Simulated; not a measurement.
A set of related cells and their Bader charge of Mg.

Cell A: a supercell of 80 sites of Al2O3 (corundum, R-3c) with Mg on an Al site (6 O at 1.97–2.11 Å); partly filled levels (a metallic host or states in the gap) with PBE; an odd number of electrons; spin state with PBE: no moments, k-point mesh 3×3×3.
```xyz
80
Lattice="10.3623 -0.0009 -0.0006 5.8998 8.5187 -0.0006 5.8998 3.0902 7.9384" Properties=species:S:1:pos:R:3 pbc="T T T"
Al     1.6385     0.8582     0.5868
Mg     9.5017     4.9769     3.4030
Al     3.9040     2.0448     1.3982
Al     7.2157     3.7795     2.5843
O      7.2684     2.7512     0.9962
O      3.8123     3.0512     2.9736
O      5.7225     4.8779     2.2023
O      5.3588     0.9256     1.7644
O      6.4005     2.5278     3.7465
O      4.6790     3.2777     0.2224
Al     4.5880     2.4153     4.5568
Al    12.3964     6.4835     7.3558
Al     6.8445     3.5908     5.3676
Al    10.1296     5.2975     6.5513
O     10.2564     4.2380     5.0617
O      6.7582     4.5915     6.9485
O      8.6709     6.4184     6.1769
O      8.3065     2.4674     5.7341
O      9.3546     4.0613     7.7278
O      7.5537     4.8291     4.2085
Al     4.5980     5.1157     0.5796
Al    12.3885     9.2123     3.3868
Al     6.8492     6.3014     1.3902
Al    10.1228     8.0316     2.5715
O     10.2136     7.0161     0.9952
O      6.7582     7.3111     2.9732
O      8.6653     9.1522     2.2070
O      8.2710     5.1770     1.6969
O      9.3241     6.9002     3.7713
O      7.6227     7.5421     0.2195
Al     7.5455     6.6532     4.5461
Al    15.3448    10.7445     7.3526
Al     9.8007     7.8579     5.3557
Al    13.0762     9.5652     6.5370
O     13.1684     8.5590     4.9598
O      9.7167     8.8543     6.9403
O     11.6193    10.6885     6.1799
O     11.2584     6.7214     5.7271
O     12.2865     8.3243     7.6934
O     10.5892     9.1114     4.2000
Al     6.8235     0.8546     0.5974
Al    14.6273     4.9477     3.3728
Al     9.0802     2.0364     1.3986
Al    12.3665     3.7562     2.5596
O     12.4577     2.7503     0.9807
O      8.9654     2.9786     2.9731
O     10.9816     4.8697     2.1128
O     10.5405     0.9198     1.7576
O     11.5835     2.5241     3.7399
O      9.8583     3.2758     0.2188
Al     9.7634     2.4159     4.5504
Al    17.5746     6.4927     7.3447
Al    12.0271     3.5912     5.3793
Al    15.3064     5.3043     6.5416
O     15.3724     4.2979     4.9657
O     11.9646     4.5937     6.9666
O     13.8506     6.4249     6.1762
O     13.4902     2.4755     5.7328
O     14.5383     4.0641     7.7179
O     12.8027     4.8273     4.1854
Al     9.7658     5.1122     0.6003
Al    17.5702     9.2084     3.3855
Al    12.0403     6.2904     1.3947
Al    15.3089     8.0155     2.5694
O     15.4028     7.0160     0.9869
O     11.9361     7.3061     2.9797
O     13.8392     9.1139     2.2033
O     13.5197     5.1897     1.7530
O     14.5343     6.7811     3.7462
O     12.8115     7.5361     0.2268
Al    12.7168     6.6609     4.5545
Al    20.5229    10.7496     7.3502
Al    14.9847     7.8487     5.3667
Al    18.2633     9.5660     6.5410
O     18.3273     8.5809     4.9710
O     14.8918     8.8514     6.9442
O     16.8033    10.6552     6.1926
O     16.4392     6.7281     5.7287
O     17.4899     8.3256     7.6823
O     15.7560     9.0839     4.1912
```

Cell B: a supercell of 80 sites of Al2O3 (corundum, R-3c) with one empty O site amid 4 Al; Mg off the lattice sites (4 O at 1.98–2.32 Å and 2 Al at 2.24 Å); the closest two of these centres are 1.2 Å apart; spin state with PBE: run without spin, k-point mesh 3×3×3.
```
CELL_PARAMETERS angstrom
     10.36226    -0.00087    -0.00059
      5.89985     8.51870    -0.00059
      5.89985     3.09025     7.93843
ATOMIC_POSITIONS crystal
  Al 0.06993 0.07772 0.07383
  Al 0.39713 0.36391 0.48795
  Al 0.16442 0.19745 0.16615
  Al 0.31773 0.32410 0.32103
  O  0.47141 0.27787 0.12577
  O  0.02425 0.22743 0.37381
  O  0.12326 0.47394 0.27533
  O  0.36295 0.04178 0.22408
  O  0.27670 0.12500 0.47330
  O  0.22180 0.38277 0.02287
  Al 0.06334 0.08718 0.57765
  Al 0.42748 0.42754 0.92515
  Al 0.17235 0.16282 0.68666
  Al 0.32337 0.32561 0.82647
  O  0.47441 0.24727 0.65168
  O  0.02691 0.22090 0.87674
  O  0.12782 0.47090 0.77654
  O  0.37619 0.02257 0.72575
  O  0.27490 0.12702 0.97553
  O  0.20300 0.35872 0.53654
  Al 0.07300 0.57987 0.07027
  Al 0.42897 0.92590 0.43227
  Al 0.17821 0.67646 0.17422
  Al 0.26205 0.88609 0.35287
  O  0.48465 0.77346 0.11470
  O  0.03395 0.72149 0.37317
  O  0.09832 0.00273 0.27559
  O  0.37593 0.52761 0.21340
  Mg 0.39957 0.62500 0.35043
  O  0.22229 0.87565 0.03183
  Al 0.08465 0.56728 0.57074
  Al 0.42550 0.92429 0.93174
  Al 0.17926 0.68272 0.66535
  Al 0.32723 0.82088 0.82587
  O  0.47467 0.77606 0.62674
  O  0.02917 0.72443 0.87147
  O  0.12193 0.97233 0.78711
  O  0.37683 0.52851 0.71605
  O  0.27740 0.62681 0.96870
  O  0.21346 0.89128 0.54700
  Al 0.57140 0.07453 0.07606
  Al 0.92413 0.42912 0.42277
  Al 0.67394 0.17547 0.17860
  Al 0.81826 0.32571 0.32450
  O  0.96746 0.28978 0.11930
  O  0.52592 0.20822 0.38705
  O  0.63530 0.47654 0.26535
  O  0.87211 0.02753 0.22299
  O  0.77447 0.12298 0.47510
  O  0.72262 0.37220 0.02757
  Al 0.58385 0.05255 0.58558
  Al 0.92759 0.42961 0.92093
  Al 0.67617 0.17228 0.68007
  Al 0.82296 0.32250 0.82616
  O  0.96289 0.27767 0.62807
  O  0.52701 0.22247 0.87789
  O  0.62583 0.47053 0.77739
  O  0.87326 0.02910 0.72309
  O  0.77607 0.12500 0.97393
  O  0.71817 0.37435 0.52771
  Al 0.58016 0.57025 0.06830
  Al 0.92353 0.92439 0.42663
  Al 0.68170 0.67975 0.16984
  Al 0.82485 0.82246 0.32252
  O  0.97261 0.77947 0.12417
  O  0.53660 0.72239 0.37407
  O  0.62423 0.97213 0.27859
  O  0.87722 0.53185 0.21983
  O  0.78130 0.62319 0.47260
  O  0.72243 0.87780 0.02738
  Al 0.57578 0.57354 0.57179
  Al 0.92384 0.92750 0.92704
  Al 0.67973 0.67013 0.67700
  Al 0.82907 0.82039 0.82241
  O  0.97346 0.77910 0.62218
  O  0.53017 0.71815 0.87278
  O  0.63070 0.96022 0.78254
  O  0.87853 0.52557 0.72083
  O  0.78561 0.62500 0.96439
  O  0.72713 0.86723 0.52820
```

Plane-wave PAW calculations with the program, its default PAW set, cutoff 420 eV. The structures are at rest with PBE, within the held lattices. Neutral cells; Fermi-Dirac smearing of at most 0.05 eV in the solids, energies taken to zero width. Larger cells are relaxed from a start prepared with the learned potential CHGNet, on a coarser mesh till forces fall under 0.03 eV/Å, which some starts already meet. No structure search was made; lower ones may exist. Values are for these cell sizes. A dispersion term ran beside these levels; it doesn't touch the electrons. Electrons of density maxima off the nuclei are shared among the atoms. Mean over the atoms, with the range where they differ; positive means electrons lost.

Question: What does PBE give for the Bader charge of Mg of each cell (e)?

Answer: 
```json
[
 {"cell": "A", "PBE": "1.73"},
 {"cell": "B", "PBE": "1.57"}
]
```

With PBE the value of A exceeds that of B by 0.16 e.
